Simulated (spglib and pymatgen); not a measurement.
KGd$_{2}$CuSe$_{4}$ in Cmcm

Space group Cmcm (No. 63); a = 4.166 Å, b = 14.213 Å, c = 14.506 Å, α = β = γ = 90.00°

```csv
atom,site,symmetry,x,y,z
K,4c,m2m,0.0000,0.1114,0.2500
Gd,8f,m..,0.0000,0.3654,0.0644
Cu,4c,m2m,0.0000,0.1600,0.7500
Se,4a,2/m..,0.0000,0.0000,0.0000
Se,8f,m..,0.0000,0.7345,0.1132
Se,4c,m2m,0.0000,0.4353,0.2500
```

Question: How many optical modes are there at Γ, of which symmetry, and which show in IR and Raman spectra?

Answer: Point group mmm, 16 atoms in the primitive cell, 48 modes. Γ = 7Ag + 5B1g + 2B2g + 7B3g + 3Au + 9B1u + 9B2u + 6B3u. Acoustic: B1u + B2u + B3u. IR active: 8B1u + 8B2u + 5B3u. Raman active: 7Ag + 5B1g + 2B2g + 7B3g. Silent: 3Au. (Labels as in phonopy's character tables, standard setting.)

Question: Which tensor components does the point group allow?

Answer: 
```
Quantity                                                                                Value
------------------------  -------------------------------------------------------------------
Point group                                                                               mmm
Centre of inversion                                                                       yes
Chiral (Sohncke) group                                                                     no
Spontaneous polarisation                                                            forbidden
Dielectric tensor                                       3 independent; non-zero ε11, ε22, ε33
Piezoelectric tensor                                                                 all zero
Elastic tensor            9 independent; non-zero C11, C12, C13, C22, C23, C33, C44, C55, C66
```

(Cartesian frame: a along x, b in the xy plane; Voigt indices.)

Coordinates from mp-861926 of the Materials Project (computed, not measured). (spglib and pymatgen; tolerance 0.01 Å.)
